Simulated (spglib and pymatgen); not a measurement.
**ZnHgTe2 in P-4m2**

Space group P-4m2 (No. 115); a = b = 4.473 Å, c = 6.380 Å, α = β = γ = 90.00°

```tsv
atom	site	symmetry	x	y	z
Zn	1c	-4m2	0.5000	0.5000	0.5000
Hg	1a	-4m2	0.0000	0.0000	0.0000
Te	2g	2mm.	0.0000	0.5000	0.2723
```

**Question.** Decompose the zone-centre vibrations into irreducible representations and say which are IR or Raman active.

**Answer.** Point group -42m, 4 atoms in the primitive cell, 12 modes. Γ = A1 + 3B2 + 4E. Acoustic: B2 + E. IR active: 2B2 + 3E. Raman active: A1 + 2B2 + 3E. Silent: none. (Labels as in phonopy's character tables, standard setting.)

Coordinates from mp-1215403 of the Materials Project (computed, not measured). Worked out with spglib and pymatgen to 0.01 Å.
